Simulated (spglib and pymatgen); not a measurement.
## Ti₂Ag in I4/mmm

```cif
data_Ag2Ti4
_chemical_formula_sum 'Ti4 Ag2'
_space_group_name_H-M_alt 'I4/mmm'
_space_group_IT_number 139
_space_group_name_Hall '-I 4 2'
_cell_length_a 2.94533
_cell_length_b 2.94533
_cell_length_c 11.82392
_cell_angle_alpha 90.000
_cell_angle_beta 90.000
_cell_angle_gamma 90.000
loop_
_atom_site_label
_atom_site_type_symbol
_atom_site_symmetry_multiplicity
_atom_site_Wyckoff_symbol
_atom_site_fract_x
_atom_site_fract_y
_atom_site_fract_z
_atom_site_occupancy
Ti1 Ti 4 e 0.00000 0.00000 0.32849 1
Ag1 Ag 2 a 0.00000 0.00000 0.00000 1
```

Task: Decompose the zone-centre vibrations into irreducible representations and say which are IR or Raman active.

Result: Point group 4/mmm, 3 atoms in the primitive cell, 9 modes. Γ = A1g + Eg + 2A2u + 2Eu. Acoustic: A2u + Eu. IR active: A2u + Eu. Raman active: A1g + Eg. Silent: none. (Labels as in phonopy's character tables, standard setting.)

The structure is the DFT-relaxed one (GGA, GGA+U or r2SCAN) of Materials Project entry mp-979115. Analysis: spglib and pymatgen, 0.01 Å.
